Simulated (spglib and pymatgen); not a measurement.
**AlCuSeS in I2₁2₁2₁**

Space group I2₁2₁2₁ (No. 24); a = 5.474 Å, b = 5.488 Å, c = 10.869 Å, α = 90.00°, β = 90.00°, γ = 90.00°

| atom | site | symmetry | x | y | z |
|---|---|---|---|---|---|
| Al | 4c | ..2 | 0.5000 | 0.2500 | 0.1309 |
| Cu | 4c | ..2 | 0.0000 | 0.2500 | 0.3628 |
| Se | 4b | .2. | 0.2500 | 0.0010 | 0.5000 |
| S | 4a | 2.. | 0.7398 | 0.0000 | 0.2500 |

### Question
How many optical modes are there at Γ, of which symmetry, and which show in IR and Raman spectra?

### Answer
Point group 222, 8 atoms in the primitive cell, 24 modes. Γ = 4A + 6B1 + 7B2 + 7B3. Acoustic: B1 + B2 + B3. IR active: 5B1 + 6B2 + 6B3. Raman active: 4A + 5B1 + 6B2 + 6B3. Silent: none. (Labels as in phonopy's character tables, standard setting.)

Structure: Materials Project mp-1229065, relaxed with DFT. Worked out with spglib and pymatgen to 0.01 Å.
